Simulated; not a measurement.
Worked example: self-consistent single point of the (100) slab of SnO2 (cut from a parent of space group no. 136; 12 atoms in the cell) in the unnamed code.

Computed with PBE (plane waves, PAW; the unnamed code).

```
CELL_PARAMETERS angstrom
      4.72578     0.00000     0.00000
      0.00000     3.18043     0.00000
      0.00000     0.00000    22.91289
ATOMIC_POSITIONS crystal
  Sn 0.00000 0.00000 0.44844
  Sn 0.50000 0.50000 0.34531
  O  0.30700 0.00000 0.30551
  O  0.19300 0.50000 0.40863
  O  0.80700 0.50000 0.48824
  O  0.69300 0.00000 0.38512
  Sn 0.00000 0.00000 0.65469
  Sn 0.50000 0.50000 0.55156
  O  0.30700 0.00000 0.51176
  O  0.19300 0.50000 0.61488
  O  0.80700 0.50000 0.69449
  O  0.69300 0.00000 0.59137
```

Reference input (self-consistent single point, DFT, PBE, plane waves, default PAW files): basis.ecutwfc = 420 eV; kpoints.mp_grid.grid = 3 5 1; hamiltonian.xc = pbe; hamiltonian.pseudopotentials = {kind: paw} (the program's default PAW files); scf.occupations.method = fermi_dirac; scf.occupations.width = 0.01 eV. This run's input differs from it in these lines:

Input for the unnamed code:
```diff
@@ -19,3 +19,3 @@
 basis:
-  ecutwfc: 420.0
+  ecutwfc: 505.0
 kpoints:
```

Log, with long lists cut:

```
SCF iter   1: F=—  HF=-28633.213302 eV  |F-HF|=—  |Δ(HF+E_count)|=         —  Δρ=1.83e-3  dr2=5.82e-3  ethr=1.77e-3  ⟨swp⟩=8.5  Hψ=1881  notcnv=0  defer=3
all-band conjugate gradients solve this SCF's bands
preconditioner: auto → Resta (q_TF=auto, 2.235 Å⁻¹)
SCF iter   2: F=—  HF=-28633.214255 eV  |F-HF|=—  |Δ(HF+E_count)|=   9.54e-4  Δρ=8.08e-4  dr2=1.04e-3  ethr=5.60e-6  ⟨swp⟩=3.7  Hψ=798  notcnv=0  defer=48
   [... lines left out ...]
SCF iter   5: F=—  HF=-28633.215170 eV  |F-HF|=—  |Δ(HF+E_count)|=   8.67e-5  Δρ=4.63e-5  dr2=7.22e-6  ethr=3.18e-8  ⟨swp⟩=2.7  Hψ=693  notcnv=0  defer=48
SCF iter   6: F=—  HF=-28633.215171 eV  |F-HF|=—  |Δ(HF+E_count)|=   1.07e-6  Δρ=2.40e-5  dr2=2.06e-6  ethr=6.94e-9  ⟨swp⟩=2.0  Hψ=493  notcnv=0  defer=48
SCF iter   7: F=—  HF=-28633.215171 eV  |F-HF|=—  |Δ(HF+E_count)|=   6.95e-8  Δρ=7.87e-6  dr2=1.71e-7  ethr=1.99e-9  ⟨swp⟩=2.0  Hψ=420  notcnv=0  defer=48
SCF iter   8: F=-28633.215171 eV  HF=-28633.215171 eV  |F-HF|=6.44e-9  |Δ(HF+E_count)|=   1.91e-7  Δρ=3.65e-6  dr2=3.78e-8  ethr=9.62e-11  ⟨swp⟩=17.2  Hψ=2112  notcnv=0
SCF 1 converged in 8 iterations: F = -28633.215171 eV  dr2 = 3.78e-8
Free energy (F): -28633.215171 eV
Internal energy: -28633.215171 eV  (E = F + TS)
E sigma→0 (E₀):  -28633.215171 eV
Fermi energy:    0.366607 eV
--- Forces (eV/Å), atoms counted from 1 ---
  atom   1  Sn     0.33990397    -0.00000000     0.00895932
  atom   2  Sn    -2.07561499     0.00000000    -0.91118135
  atom   3  O      0.88499498     0.00000000    -0.35991117
  atom   4  O      0.14645296    -0.00000000    -0.02481498
  atom   5  O     -0.25855407     0.00000000     0.16412170
  atom   6  O      0.96282226    -0.00000000     0.11045651
  atom   7  Sn    -2.07561499     0.00000000     0.91118135
  atom   8  Sn     0.33990397    -0.00000000    -0.00895932
  atom   9  O     -0.25855407     0.00000000    -0.16412170
   [... lines left out ...]
  atom  12  O      0.14645296    -0.00000000     0.02481498
--- Stress (GPa, compression-positive) ---
        3.824305       0.000000      -0.000000
        0.000000       2.256608       0.000000
       -0.000000       0.000000       4.224625
  P = ⅓ Tr σ = 3.4352 GPa (34.352 kbar)
  The stress holds the Pulay correction. Without it, at fixed plane waves, as pw.x and ABINIT print it: P = 3.4242 GPa
```

The run converged in 8 iterations. Against the reference run the free energy falls by 5.5 meV/atom, the largest force moves little (2.266 to 2.267 eV/Å) and the gap on the mesh moves little (1.476 to 1.477 eV).

The starting cell has typed, rounded lattice constants, without a prior relaxation at this level. The slab is cut from that crystal, and its faces are unrelaxed. Its lattice was rescaled by up to half a per cent. Spin polarisation is off, though cut faces can carry moments; a gap of a slab can lie between surface states. Forces in this geometry exceed 1 eV/Å.
